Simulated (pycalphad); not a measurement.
An equivalent pycalphad script:

```python
from pycalphad import Database, equilibrium, calculate, variables as v
import numpy as np
db = Database('COST507.tdb')
comps = ['TI', 'NB', 'VA']
phases = ['BCC_A2', 'HCP_A3', 'LIQUID']
eq = equilibrium(db, comps, phases, {v.X('NB'): 0.22, v.T: np.arange(3000, 499, -100), v.P: 101325, v.N: 1}, output=['HM', 'SM'])
```

CALPHAD calculation (pycalphad, COST 507 light-alloy database (1999)), 1 atm. The database dates from 1999; later assessments differ in places, in temperatures and in the compounds included. Amounts are mole fractions of atoms. Diffusion is slow at the low end, where real alloys seldom reach equilibrium.

Results at three of the temperatures:

```
T = 3000.00 K, P = 101325 Pa, N = 1 mol of atoms
G = -245663 J/mol, H = 120184 J/mol, S = 121.95 J/(mol K)  (SER reference)
chemical potentials (J/mol): Ti -241307, Nb -261105
phase             fraction      x(Ti)      x(Nb)
LIQUID              1.0000     0.7800     0.2200
```

```
T = 2900.00 K, P = 101325 Pa, N = 1 mol of atoms
G = -233544 J/mol, H = 115654 J/mol, S = 120.41 J/(mol K)  (SER reference)
chemical potentials (J/mol): Ti -229362, Nb -248373
phase             fraction      x(Ti)      x(Nb)
LIQUID              1.0000     0.7800     0.2200
```

```
T = 1700.00 K, P = 101325 Pa, N = 1 mol of atoms
G = -104749 J/mol, H = 47985 J/mol, S = 89.84 J/(mol K)  (SER reference)
chemical potentials (J/mol): Ti -101573, Nb -116010
phase             fraction      x(Ti)      x(Nb)
BCC_A2              1.0000     0.7800     0.2200
```

Changes of the phase set, refined by bisection:

```json
[
 {"T (K)": "2076.9", "phases above": "liquid", "phases below": "bcc + liquid"},
 {"T (K)": "2020.9", "phases above": "bcc + liquid", "phases below": "bcc"},
 {"T (K)": "940.3", "phases above": "bcc", "phases below": "bcc + hcp"}
]
```

BCC_A2 is bcc.
